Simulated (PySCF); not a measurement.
Gas-phase reaction: TiCl4 + N + 3 H → TiCl3NH2 + HCl

Energies from PySCF, thermal terms from the rigid-rotor harmonic-oscillator model, ideal gas at 1 bar. † marks an energy on the PBE0/def2-TZVP geometry and frequencies. Open shells (unrestricted): N (multiplicity 4), H (multiplicity 2); the rest are closed-shell singlets. TiCl3NH2: computed as isolated molecules; such fragments, hydroxides, amides, oligomers or adducts are transient or little studied in the gas.

M06-2X/def2-TZVP† gives ΔH°(298 K) = -1102 kJ.

Problem. What do r2SCAN/def2-TZVP†, HF/def2-TZVP†, ωB97M-V/def2-TZVP† give?

Solution. r2SCAN/def2-TZVP†: -1081 kJ; HF/def2-TZVP†: -706 kJ; ωB97M-V/def2-TZVP†: -1113 kJ. For scale, ΔH°(298 K) is -1102 kJ at this level, -1113 kJ at ωB97M-V/def2-TZVP†, and runs from -1264 to -706 kJ over the 17 levels computed.
